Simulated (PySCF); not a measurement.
Gas-phase reaction: SiCl₄ + 2 SiCl + O₃ → 3 SiOCl₂

Computed with PySCF and rigid-rotor harmonic-oscillator thermochemistry at 1 bar. † marks an energy on the PBE0/def2-TZVP geometry and frequencies; other levels use their own. MP2 freezes the core. Open shells (unrestricted): SiCl (multiplicity 2, electronic degeneracy 4); the rest are closed-shell singlets. Spin-orbit splitting is ignored; it lowers the true energy and changes the entropy of SiCl. SiOCl₂: computed as isolated molecules; such fragments, hydroxides, amides, oligomers or adducts are transient or little studied in the gas. MP2 isn't extrapolated to the basis-set limit; its ΔH°(298 K) is -1085.2 kJ in def2-SVP and -1201.2 kJ in def2-TZVPP. The harmonic model lacks anharmonicity and excited electronic states, which grow with temperature; levels with a mode under 35 cm⁻¹ are left out. Strong static correlation: O₃.

ΔH° and ΔS° at 298 K: HF/def2-TZVP† -1170 kJ, -142 J/K; MP2/def2-SVP† -1085 kJ, -142 J/K; PBE/def2-SVP -980 kJ, -139 J/K; PBE/def2-TZVP† -1068 kJ, -142 J/K.

**Question.** With the heat capacities included, give log10 K (1 bar) at 600, 800, 1000, 1400, 2000 K from HF/def2-TZVP†, MP2/def2-SVP†, PBE/def2-SVP, PBE/def2-TZVP†.

**Answer.** 
```
T (K)  HF/def2-TZVP†  MP2/def2-SVP†  PBE/def2-SVP  PBE/def2-TZVP†
-----  -------------  -------------  ------------  --------------
600             94.4           87.1          78.1            85.5
800             69.0           63.5          56.8            62.3
1000            53.7           49.3          44.0            48.4
1400            36.4           33.2          29.5            32.6
2000            23.4           21.1          18.6            20.7
```
